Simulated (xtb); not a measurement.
Species: C3H10SSi, SMILES `C[Si](C)(C)S` (charge 0, multiplicity 1).

Q: Give a relaxed geometry from GFN2-xTB (xtb).

A: Several could match; the one computed here: the end point of this relaxation, one of several conformers (outside a Z-matrix the atoms follow the SMILES, hydrogens last).
Z-matrix (Å, degrees):
```
Si
C 1 1.8981
H 2 1.0854 1 111.16
H 2 1.0859 3 107.90 1 -122.08
H 2 1.0859 3 107.90 4 -115.84
C 1 1.9051 2 111.97 3 -62.46
H 6 1.0855 1 110.93 2 62.41
H 6 1.0863 7 107.74 1 122.05
H 6 1.0867 7 107.57 8 115.63
C 1 1.9051 2 111.97 3 62.46
H 10 1.0855 1 110.93 2 -62.41
H 10 1.0863 11 107.74 1 -122.05
H 10 1.0867 11 107.57 12 -115.63
S 1 2.1832 2 104.98 3 180.00
H 14 1.3234 1 95.81 2 -180.00
```
